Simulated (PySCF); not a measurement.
Gas-phase reaction: 2 In(CH3)2NH2 + 3 C4H6 (butadiene) ⇌ 2 In(CH3)3 + 2 CN + 2 C4H8 (isobutene)

Energies from PySCF, thermal terms from the rigid-rotor harmonic-oscillator model, ideal gas at 1 bar. † marks an energy on the PBE0/def2-TZVP geometry and frequencies. Open shells (unrestricted): CN (multiplicity 2); the rest are closed-shell singlets. B3LYP is the form with VWN-RPA correlation. In: scalar-relativistic def2 core potential, no spin-orbit coupling. In(CH3)2NH2: computed as isolated molecules; such fragments, hydroxides, amides, oligomers or adducts are transient or little studied in the gas.

r2SCAN/def2-TZVP† gives ΔH°(298 K) = 562 kJ.

What do B3LYP/def2-TZVP†, ωB97M-V/def2-TZVP†, M06-2X/def2-TZVP† give?

B3LYP/def2-TZVP†: 581 kJ; ωB97M-V/def2-TZVP†: 584 kJ; M06-2X/def2-TZVP†: 581 kJ. For scale, ΔH°(298 K) is 562 kJ at this level, 584 kJ at ωB97M-V/def2-TZVP†, and runs from 554 to 671 kJ over the 11 levels computed.
